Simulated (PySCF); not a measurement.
Gas-phase reaction: 3 SiHCl ⇌ H3SiSiCl3 + Si

Method: PySCF energies (xtb for GFN2) plus ideal-gas RRHO corrections (1 bar). † marks an energy on the PBE0/def2-TZVP geometry and frequencies; other levels use their own. MP2 freezes the core. 6-31G* has spherical d functions here. Open shells (unrestricted): Si (multiplicity 3); the rest are closed-shell singlets. GFN2 has no spin-polarisation term. Spin-orbit splitting is ignored; it lowers the true energy and changes the entropy of Si. B3LYP is the form with VWN-RPA correlation. SiHCl, H3SiSiCl3: computed as isolated molecules; such fragments, hydroxides, amides, oligomers or adducts are transient or little studied in the gas. MP2 isn't extrapolated to the basis-set limit.

| level | ΔH°(298 K), kJ |
|---|---|
| B3LYP/6-31G* | -143 |
| GFN2-xTB | … |
| HF/def2-TZVP† | … |
| MP2/def2-TZVPP† | -212 |
| PBE0/def2-QZVP† | -187 |
| PBE0/def2-SVP† | … |
| ωB97M-V/def2-TZVP† | -148 |
| ωB97X-V/def2-TZVP† | … |

Task: Complete the blanks.

Result: 
- GFN2-xTB, ΔH°(298 K), kJ: 10
- HF/def2-TZVP†, ΔH°(298 K), kJ: -234
- PBE0/def2-SVP†, ΔH°(298 K), kJ: -197
- ωB97X-V/def2-TZVP†, ΔH°(298 K), kJ: -189
